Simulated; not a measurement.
Output of an unnamed-code run (abridged):

```
WARN the atoms were moved onto the symmetric positions of the space group found under crystal.symmetry.tolerance 1.0e-5 (fractional …
WARN dft: RAYON_NUM_THREADS=1 ignored (pool sized by the plan → 1); use --threads N
scf.n_bands auto-derived: 73 (N_el = 120.0; filled up to band 60; 72 by the electrons, moments and atoms)
Pseudopotentials: kind: paw
Pseudopotential: Li, paw, valence charge 3
Pseudopotential: Ag, paw, valence charge 19
Crystal: 8 atoms, lattice volume = 132.961 Å³
Basis set: ecut = 420.4159175005146 eV, 2667 PW (Γ)
Bands: 73, of which v1, the nominal top of the filled ones, is band 60 counted from 1 (59 counted from 0)
Symmetry: 24 space group operations
Space group: P63/mmc (ITA 194), of the structure as read, at distance tolerance 5.1e-5 Å
k-points: 15 of 125
PAW frozen core: Ag, regenerated for the run's functional, and the local potential with it
Initial density: superposition of atomic densities (chi_scale 0.1, normalization cell, long waves kept (reshape's long-wave potential 0.00 eV rms))
Initial wavefunctions: pseudopotential atomic-orbital guess
Eigensolver: davidson
Functional: x = slater, c = lda
SCF iter   1: F=—  HF=-45157.176457 eV  |F-HF|=—  |Δ(HF+E_count)|=         —  Δρ=9.12e-2  dr2=1.48e1  ethr=3.10e-3  ⟨swp⟩=5.8  Hψ=3478  notcnv=0  defer=19
all-band conjugate gradients solve this SCF's bands
preconditioner: auto → Kerker (q_TF=auto, 2.682 Å⁻¹)
SCF iter   2: F=—  HF=-45154.010919 eV  |F-HF|=—  |Δ(HF+E_count)|=    3.17e0  Δρ=2.77e-2  dr2=1.63e0  ethr=3.10e-3  ⟨swp⟩=2.7  Hψ=1982  notcnv=0  defer=47
SCF iter   3: F=—  HF=-45153.595428 eV  |F-HF|=—  |Δ(HF+E_count)|=   4.15e-1  Δρ=1.35e-2  dr2=4.76e-1  ethr=1.36e-3  ⟨swp⟩=2.1  Hψ=1332  notcnv=0  defer=44
SCF iter   4: F=—  HF=-45153.461350 eV  |F-HF|=—  |Δ(HF+E_count)|=   1.34e-1  Δρ=4.25e-3  dr2=4.27e-2  ethr=3.97e-4  ⟨swp⟩=2.1  Hψ=1653  notcnv=0  defer=44
SCF iter   5: F=—  HF=-45153.447082 eV  |F-HF|=—  |Δ(HF+E_count)|=   1.43e-2  Δρ=1.43e-3  dr2=4.13e-3  ethr=3.56e-5  ⟨swp⟩=2.2  Hψ=1712  notcnv=0  defer=44
SCF iter   6: F=—  HF=-45153.446123 eV  |F-HF|=—  |Δ(HF+E_count)|=   9.59e-4  Δρ=2.16e-4  dr2=8.07e-5  ethr=3.44e-6  ⟨swp⟩=2.0  Hψ=1567  notcnv=0  defer=44
SCF iter   7: F=—  HF=-45153.446067 eV  |F-HF|=—  |Δ(HF+E_count)|=   5.54e-5  Δρ=6.74e-5  dr2=8.92e-6  ethr=6.72e-8  ⟨swp⟩=2.1  Hψ=1608  notcnv=0  defer=44
SCF iter   8: F=—  HF=-45153.446066 eV  |F-HF|=—  |Δ(HF+E_count)|=   9.18e-7  Δρ=1.27e-5  dr2=2.65e-7  ethr=7.43e-9  ⟨swp⟩=2.2  Hψ=1505  notcnv=0  defer=44
SCF iter   9: F=-45153.446066 eV  HF=-45153.446066 eV  |F-HF|=6.90e-9  |Δ(HF+E_count)|=   4.13e-8  Δρ=3.41e-6  dr2=1.93e-8  ethr=8.33e-11  ⟨swp⟩=10.6  Hψ=4521  notcnv=0
SCF 1 converged in 9 iterations: F = -45153.446066 eV  dr2 = 1.93e-8
SCF converged after 9 iterations
Free energy (F): -45153.446066 eV
Harris-Foulkes:  -45153.446066 eV  (|F-HF|=6.90e-9)
Internal energy: -45153.285850 eV  (E = F + TS)
E sigma→0 (E₀):  -45153.365958 eV
Entropy (-TS):   -0.160217 eV (-20.027 meV/atom)
Fermi energy:    13.289938 eV
--- Per-component energies (eV) ---
  E_band       = -1967.756822
  E_kinetic    = 2838.151371
  E_local      = -15347.544687  (includes V_loc(G=0)·N_el)
  E_nonlocal   = 192.688459
  E_hartree    = 7311.253673
  E_xc         = -965.530934
  E_vxc        = -1228.693359  (∫ρ·V_xc dr)
  E_paw        = -22984.219922  (= ΣΔE_a)
  E_vpaw       = -3044.877812  (= ΣTr[D̂ρ^β])
  E_aug_tail   = 0.002579  (compensation charges beyond the density's cutoff)
  E_ewald      = -16202.435235
  E_core_change = 4.348847  (= ΣΔE_core)
  E_smearing   = -0.160217  (= −TS)
  E_closure    = -0.000000  (closes the sum)
  Σ components = -45153.446066   (vs F -45153.446066, Δ=0.00e0)
--- Forces (eV/Å), atoms counted from 1 ---
  atom   1  Li     0.00000000    -0.00000000     0.00000000
  atom   2  Li     0.00000000     0.00000000     0.00000000
  atom   3  Ag     0.00000000    -0.04575602     0.00000000
  atom   4  Ag     0.00000000     0.04575602     0.00000000
  atom   5  Ag     0.03962588    -0.02287801     0.00000000
  atom   6  Ag    -0.03962588     0.02287801     0.00000000
  atom   7  Ag     0.03962588     0.02287801     0.00000000
  atom   8  Ag    -0.03962588    -0.02287801     0.00000000
  max |Σ_I F_I| component: 2.08e-17 eV/Å
--- Stress (GPa, compression-positive) ---
       -6.560898       0.000000       0.000000
        0.000000      -6.560898       0.000000
        0.000000       0.000000      -5.970102
  P = ⅓ Tr σ = -6.3640 GPa (-63.640 kbar)
  The stress holds the Pulay correction. Without it, at fixed plane waves, as pw.x and ABINIT print it: P = -6.4014 GPa
--- Band table (eV; the first three rows and the last of 15) ---
  k-point 0: bands = ["-78.5380", "-78.5252", "-78.5252", "-78.5251", "-78.5189", "-78.5189", "-42.1287", "-42.1202", "-42.1024", "-42.0901", "-42.0901", "-42.0823", "-42.0823", "-42.0777", "-42.0777", "-42.0492", "-42.0190", "-42.0190", "-42.0061", [...]
  k-point 1: bands = ["-78.5368", "-78.5264", "-78.5246", "-78.5246", "-78.5195", "-78.5195", "-42.1279", "-42.1213", "-42.1045", "-42.1045", "-42.0925", "-42.0901", "-42.0901", "-42.0565", "-42.0565", "-42.0451", "-42.0176", "-42.0176", "-42.0104", [...]
  k-point 2: bands = ["-78.5336", "-78.5296", "-78.5230", "-78.5230", "-78.5211", "-78.5211", "-42.1260", "-42.1235", "-42.1109", "-42.1109", "-42.1041", "-42.1041", "-42.0671", "-42.0358", "-42.0343", "-42.0327", "-42.0327", "-42.0210", "-42.0194", [...]
  k-point 14: bands = ["-78.5290", "-78.5281", "-78.5263", "-78.5242", "-78.5224", "-78.5214", "-42.1087", "-42.1032", "-42.0966", "-42.0885", "-42.0869", "-42.0805", "-42.0602", "-42.0565", "-42.0531", "-42.0493", "-42.0348", "-42.0336", [...]
```

The structure:

```
CELL_PARAMETERS angstrom
      5.74089     0.00000     0.00000
     -2.87045     4.97176     0.00000
      0.00000     0.00000     4.65837
ATOMIC_POSITIONS crystal
  Li 0.33333 0.66667 0.75000
  Li 0.66667 0.33333 0.25000
  Ag 0.16807 0.33614 0.25000
  Ag 0.83193 0.66386 0.75000
  Ag 0.83193 0.16807 0.75000
  Ag 0.16807 0.83193 0.25000
  Ag 0.66386 0.83193 0.25000
  Ag 0.33614 0.16807 0.75000
```

Reconstruct the input of this run.

Other spellings and defaults could give the same log, and not every line can be read from it. The input that was run (DFT, LDA (PW92), plane waves, PAW files made with PBE):

Input for a build of the unnamed code from before 0.2:
```yaml
# LiAg3
crystal:
  lattice:
    - [5.740890, 0.000000, 0.000000]
    - [-2.870445, 4.971757, 0.000000]
    - [0.000000, 0.000000, 4.658370]
  atoms:
    - { symbol: Li, position: [0.333333, 0.666667, 0.750000] }
    - { symbol: Li, position: [0.666667, 0.333333, 0.250000] }
    - { symbol: Ag, position: [0.168070, 0.336140, 0.250000] }
    - { symbol: Ag, position: [0.831930, 0.663860, 0.750000] }
    - { symbol: Ag, position: [0.831930, 0.168070, 0.750000] }
    - { symbol: Ag, position: [0.168070, 0.831930, 0.250000] }
    - { symbol: Ag, position: [0.663860, 0.831930, 0.250000] }
    - { symbol: Ag, position: [0.336140, 0.168070, 0.750000] }
basis:
  ecutwfc: 30.9 Ry
kpoints:
  mp_grid: { grid: [5, 5, 5] }
hamiltonian:
  xc: lda
  pseudopotentials: { paw: { folder: ./paw }, kind: paw }
scf:
  occupations: { method: fermi_dirac, width: 0.01 Ry }
output:
  forces: true
  eigenvalues: true
  stress: true
```

The starting cell comes from a database of computed structures (which also holds hypothetical and non-ambient phases and stackings), without a prior relaxation at this level. With a pressure of about -6 GPa the cell is away from its equilibrium volume at this level. The unnamed code's pressure includes its estimate of the finite-basis (Pulay) stress.

The unnamed code is an electronic-structure program.
